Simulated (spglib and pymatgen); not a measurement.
The cell below is in an arbitrary setting: basis, origin, orientation and order of atoms are not standard.

```
CsHS
1.0
   -8.30992     0.00000     9.16289
   -8.30992     0.00000     0.00000
    4.15496    -4.15496     4.58145
Cs H S
4 4 4
Direct
  0.89126   0.26293   0.93233
  0.39126   0.76293   0.93233
  0.37405   0.28014   0.93233
  0.90847   0.74572   0.93233
  0.72734   0.59893   0.76017
  0.88310   0.61533   0.44865
  0.55518   0.42693   0.10449
  0.39942   0.41053   0.41601
  0.88306   0.77801   0.44873
  0.88994   0.27377   0.43497
  0.39946   0.24785   0.41593
  0.39258   0.75209   0.42969
```

Question: Find the space group, the conventional cell and the occupied Wyckoff positions.

Answer: Tetragonal, point group 4/m, Pearson symbol tI24; the primitive cell holds 12 atoms. Sites, in one of the equivalent choices of origin:

Space group I4/m (No. 87); a = b = 8.3099 Å, c = 9.1629 Å, α = β = γ = 90.00°

```json
[
 {"atom": "Cs", "site": "4d", "symmetry": "-4..", "x": "0.0000", "y": "0.5000", "z": "0.2500"},
 {"atom": "Cs", "site": "4e", "symmetry": "4..", "x": "0.0000", "y": "0.0000", "z": "0.2672"},
 {"atom": "H", "site": "8h", "symmetry": "m..", "x": "0.2418", "y": "0.0861", "z": "0.0000"},
 {"atom": "S", "site": "8h", "symmetry": "m..", "x": "0.2418", "y": "0.2487", "z": "0.0000"}
]
```

Coordinates from mp-1183955 of the Materials Project (computed, not measured). (spglib and pymatgen; tolerance 0.01 Å.)
